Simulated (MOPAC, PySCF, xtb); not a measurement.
Precursor series Cd OCH3-Br. Isolated molecules, 0 K electronic values unless said otherwise. One relaxed conformer stands for each flexible species; it need not be the lowest.

Quantity: redistribution energy (mixed species minus the weighted end members), in kcal/mol. Semi-empirical values (MOPAC) are differences of heats of formation.

Level 1: TPSSh-D3(BJ)/def2-TZVP // r2SCAN-D4/def2-SVP (PySCF)
Level 2: B3LYP/LANL2DZ // r2SCAN-D4/def2-SVP (PySCF)
Level 3: GFN2-xTB (xtb)
Level 4: PM7 // r2SCAN-D4/def2-SVP (MOPAC)

```tsv
species	level 2	level 3	level 4
1 of 2 OCH3 replaced by Br: [Cd(OCH3)(Br)]	-0.57	-4.73	0.45
```

Question: What does level 1 give for each?

Answer: 
- 1 of 2 OCH3 replaced by Br: [Cd(OCH3)(Br)]: -0.05
